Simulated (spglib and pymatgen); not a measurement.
Space group R-3, hexagonal axes (No. 148); a = 8.6552 Å, b = 8.6552 Å, c = 20.9260 Å, α = 90.00°, β = 90.00°, γ = 120.00°

| atom | site | symmetry | x | y | z |
|---|---|---|---|---|---|
| Mg | 3b | -3. | 0.0000 | 0.0000 | 0.5000 |
| Ti | 6c | 3. | 0.0000 | 0.0000 | 0.3532 |
| Ti | 6c | 3. | 0.0000 | 0.0000 | 0.1333 |
| P | 18f | 1 | 0.0090 | 0.2932 | 0.2462 |
| O | 18f | 1 | 0.0100 | 0.1927 | 0.3081 |
| O | 18f | 1 | 0.0143 | 0.1914 | 0.1879 |
| O | 18f | 1 | 0.1561 | 0.1833 | 0.4235 |
| O | 18f | 1 | 0.1971 | 0.1754 | 0.0837 |

Primitive lattice vectors (Å):
```
 4.3276   2.4986   6.9753
-4.3276   2.4986   6.9753
 0.0000  -4.9971   6.9753
```

Question: Give the reciprocal lattice vectors (with 2π) and the volume of the Brillouin zone.

Answer: rows in 1/Å:
```
 0.7259   0.4191   0.3003
-0.7259   0.4191   0.3003
 0.0000  -0.8382   0.3003
```

Zone volume 0.5481 Å⁻³.

Question: Reduce the Γ-centred 5×5×5 Monkhorst–Pack mesh by symmetry and time reversal: how many points are left?

Answer: 23 of 125.

Coordinates from mp-1222070 of the Materials Project (computed, not measured). Analysis: spglib and pymatgen, 0.01 Å.
